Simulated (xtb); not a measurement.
Input for xtb: GFN2-xTB on AlF+, 2S+1 = 2, a spin state set in the input, which need not be the lowest, a point of a bond scan (R = 1.566 Å). Charge +1.

```
$ xtb mol.xyz --gfn 2 --sp --chrg 1 --uhf 1
2

F      0.00000000     0.00000000     0.00000000
Al     0.00000000     0.00000000     1.56582200
```

Output:

```
[...]
           -------------------------------------------------
          |                Calculation Setup                |
           -------------------------------------------------



           -------------------------------------------------
          |                 G F N 2 - x T B                 |
           -------------------------------------------------

        Reference                      10.1021/acs.jctc.8b01176
      * Hamiltonian:
        H0-scaling (s, p, d)           1.850000    2.230000    2.230000
        zeta-weighting                 0.500000
      * Dispersion:
        s8                             2.700000
        a1                             0.520000
        a2                             5.000000
        s9                             5.000000
      * Repulsion:
        kExp                           1.500000    1.000000
        rExp                           1.000000
      * Coulomb:
        alpha                          2.000000
        third order                    shell-resolved
        anisotropic                    true
        a3                             3.000000
        a5                             4.000000
        cn-shift                       1.200000
        cn-exp                         4.000000
        max-rad                        5.000000


          ...................................................
          :                      SETUP                      :
          :.................................................:
          :  # basis functions                  14          :
          :  # atomic orbitals                  13          :
          :  # shells                            5          :
          :  # electrons                         9          :
          :  max. iterations                   250          :
          :  Hamiltonian                  GFN2-xTB          :
          :  restarted?                      false          :
          :  GBSA solvation                  false          :
          :  PC potential                    false          :
          :  electronic temp.          300.0000000     K    :
          :  accuracy                    1.0000000          :
          :  -> integral cutoff          0.2500000E+02      :
          :  -> integral neglect         0.1000000E-07      :
          :  -> SCF convergence          0.1000000E-05 Eh   :
          :  -> wf. convergence          0.1000000E-03 e    :
          :  Broyden damping             0.4000000          :
          :  net charge                          1          :
          :  unpaired electrons                  1          :
          ...................................................

 iter      E             dE          RMSdq      gap      omega  full diag
   1     -5.3022321 -0.530223E+01  0.215E+01    4.29       0.0  T
   2     -5.3165433 -0.143112E-01  0.172E+01    4.58       1.0  T
   3     -5.3118354  0.470794E-02  0.483E+00    4.89       1.0  T
   4     -5.3176060 -0.577064E-02  0.333E+00    4.70       1.0  T
   5     -5.3184155 -0.809471E-03  0.203E-01    4.77       1.0  T
   6     -5.3184432 -0.276790E-04  0.791E-02    4.78       1.0  T
   7     -5.3184415  0.171243E-05  0.778E-02    4.78       1.0  T
   8     -5.3184454 -0.390561E-05  0.177E-02    4.79       4.0  T
   9     -5.3184458 -0.393109E-06  0.708E-04    4.79      99.9  T
  10     -5.3184458  0.151205E-08  0.128E-03    4.79      55.4  T
  11     -5.3184458 -0.180415E-08  0.253E-05    4.79    2793.5  T

   *** convergence criteria satisfied after 11 iterations ***

         #    Occupation            Energy/Eh            Energy/eV
      -------------------------------------------------------------
         1        2.0000           -1.1240530             -30.5870
         2        2.0000           -0.8442499             -22.9732
         3        2.0000           -0.8317892             -22.6341
         4        2.0000           -0.8317892             -22.6341
         5        1.0000           -0.7584104             -20.6374 (HOMO)
         6                         -0.5824962             -15.8505 (LUMO)
         7                         -0.5824962             -15.8505
         8                         -0.5479647             -14.9109
         9                         -0.4947847             -13.4638
        10                         -0.4947847             -13.4638
       ...                                ...                  ...
        13                          0.5515222              15.0077
      -------------------------------------------------------------
                  HL-Gap            0.1759141 Eh            4.7869 eV
             Fermi-level           -0.7327765 Eh          -19.9399 eV

 SCC (total)                   0 d,  0 h,  0 min,  0.002 sec
 SCC setup                      ...        0 min,  0.000 sec (  3.555%)
 Dispersion                     ...        0 min,  0.000 sec (  1.066%)
 classical contributions        ...        0 min,  0.000 sec (  0.573%)
 integral evaluation            ...        0 min,  0.000 sec ( 14.811%)
 iterations                     ...        0 min,  0.001 sec ( 60.087%)
 molecular gradient             ...        0 min,  0.000 sec ( 14.240%)
 printout                       ...        0 min,  0.000 sec (  5.120%)

         :::::::::::::::::::::::::::::::::::::::::::::::::::::
         ::                     SUMMARY                     ::
         :::::::::::::::::::::::::::::::::::::::::::::::::::::
         :: total energy              -5.292932966144 Eh    ::
         :: gradient norm              0.046976312309 Eh/a0 ::
         :: HOMO-LUMO gap              4.786867056435 eV    ::
         ::.................................................::
         :: SCC energy                -5.318445757969 Eh    ::
         :: -> isotropic ES            0.197009196269 Eh    ::
         :: -> anisotropic ES          0.000536904475 Eh    ::
         :: -> anisotropic XC          0.001943038369 Eh    ::
         :: -> dispersion             -0.000331813955 Eh    ::
         :: repulsion energy           0.025512791825 Eh    ::
         :: add. restraining           0.000000000000 Eh    ::
         :: total charge               1.000000000000 e     ::
         :::::::::::::::::::::::::::::::::::::::::::::::::::::

           -------------------------------------------------
          |                Property Printout                |
           -------------------------------------------------

    * Orbital Energies and Occupations

         #    Occupation            Energy/Eh            Energy/eV
      -------------------------------------------------------------
         1        2.0000           -1.1240530             -30.5870
         2        2.0000           -0.8442499             -22.9732
         3        2.0000           -0.8317892             -22.6341
         4        2.0000           -0.8317892             -22.6341
         5        1.0000           -0.7584104             -20.6374 (HOMO)
         6                         -0.5824962             -15.8505 (LUMO)
         7                         -0.5824962             -15.8505
         8                         -0.5479647             -14.9109
         9                         -0.4947847             -13.4638
        10                         -0.4947847             -13.4638
        11                         -0.3894300             -10.5969
        12                         -0.3894300             -10.5969
        13                          0.5515222              15.0077
      -------------------------------------------------------------
                  HL-Gap            0.1759141 Eh            4.7869 eV
             Fermi-level           -0.7327765 Eh          -19.9399 eV

     #   Z          covCN         q      C6AA      α(0)
Note: The following floating-point exceptions are signalling: IEEE_DENORMAL
normal termination of xtb
     1   9 F        0.672    -0.051     9.819     3.699
     2  13 Al       0.672     1.051   317.391    46.439

 Mol. C6AA /au·bohr⁶  :        411.820500
 Mol. C8AA /au·bohr⁸  :      34013.502100
 Mol. α(0) /au        :         50.138061


Wiberg/Mayer (AO) data.
largest (>0.10) Wiberg bond orders for each atom

 ---------------------------------------------------------------------------
     #   Z sym  total        # sym  WBO       # sym  WBO       # sym  WBO
 ---------------------------------------------------------------------------
     1   9 F    1.604 --     2 Al   1.604
     2  13 Al   1.604 --     1 F    1.604
 ---------------------------------------------------------------------------

Topologies differ in total number of bonds
Writing topology from bond orders to xtbtopo.mol

molecular dipole:
                 x           y           z       tot (Debye)
 q only:        0.000       0.000       3.109
   full:       -0.000       0.000       3.532       8.979
molecular quadrupole (traceless):
                xx          xy          yy          xz          yz          zz
 q only:       -4.599       0.000      -4.599       0.000       0.000       9.199
  q+dip:       -5.904       0.000      -5.904      -0.000       0.000      11.808
   full:       -4.371       0.000      -4.371      -0.000      -0.000       8.743


           -------------------------------------------------
          | TOTAL ENERGY               -5.292932966144 Eh   |
          | GRADIENT NORM               0.046976312309 Eh/α |
          | HOMO-LUMO GAP               4.786867056435 eV   |
           -------------------------------------------------

------------------------------------------------------------------------
------------------------------------------------------------------------
 total:
 SCF:
```

The run finished.

Cost: about 0.03 core-seconds (a rough figure).
